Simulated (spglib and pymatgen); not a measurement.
Nd3RuO7 structure problem

Consider the following.

```yaml
crystal:
  lattice:
    - [5.48381, -3.68446, 0.00000]
    - [5.48381, 3.68446, 0.00000]
    - [0.00000, 0.00000, 7.52892]
  atoms:
    - { symbol: Nd, position: [0.09196, 0.46732, 0.75000] }
    - { symbol: Nd, position: [0.90804, 0.53268, 0.25000] }
    - { symbol: Nd, position: [0.46732, 0.09196, 0.25000] }
    - { symbol: Nd, position: [0.53268, 0.90804, 0.75000] }
    - { symbol: Nd, position: [0.00000, 0.00000, 0.50000] }
    - { symbol: Nd, position: [0.00000, 0.00000, 0.00000] }
    - { symbol: Ru, position: [0.50000, 0.50000, 0.50000] }
    - { symbol: Ru, position: [0.50000, 0.50000, 0.00000] }
    - { symbol: O, position: [0.41703, 0.58297, 0.75000] }
    - { symbol: O, position: [0.58297, 0.41703, 0.25000] }
    - { symbol: O, position: [0.89878, 0.83898, 0.75000] }
    - { symbol: O, position: [0.10122, 0.16102, 0.25000] }
    - { symbol: O, position: [0.83898, 0.89878, 0.25000] }
    - { symbol: O, position: [0.16102, 0.10122, 0.75000] }
    - { symbol: O, position: [0.80928, 0.44100, 0.95845] }
    - { symbol: O, position: [0.19072, 0.55900, 0.04155] }
    - { symbol: O, position: [0.19072, 0.55900, 0.45845] }
    - { symbol: O, position: [0.80928, 0.44100, 0.54155] }
    - { symbol: O, position: [0.44100, 0.80928, 0.04155] }
    - { symbol: O, position: [0.55900, 0.19072, 0.95845] }
    - { symbol: O, position: [0.55900, 0.19072, 0.54155] }
    - { symbol: O, position: [0.44100, 0.80928, 0.45845] }
```

Find the space group, the conventional cell and the occupied Wyckoff positions.

Orthorhombic, point group mmm, Pearson symbol oS44; the primitive cell holds 22 atoms. Sites, in one of the equivalent choices of origin:

Space group Cmcm (No. 63); a = 10.968 Å, b = 7.369 Å, c = 7.529 Å, α = β = γ = 90.00°

| atom | site | symmetry | x | y | z |
|---|---|---|---|---|---|
| Nd | 8g | ..m | 0.2204 | 0.3123 | 0.2500 |
| Nd | 4a | 2/m.. | 0.0000 | 0.0000 | 0.0000 |
| Ru | 4b | 2/m.. | 0.0000 | 0.5000 | 0.0000 |
| O | 4c | m2m | 0.0000 | 0.4170 | 0.2500 |
| O | 8g | ..m | 0.1311 | 0.0299 | 0.2500 |
| O | 16h | 1 | 0.3749 | 0.1841 | 0.0415 |

Structure: Materials Project mp-17753, relaxed with DFT. Analysis: spglib and pymatgen, 0.01 Å.
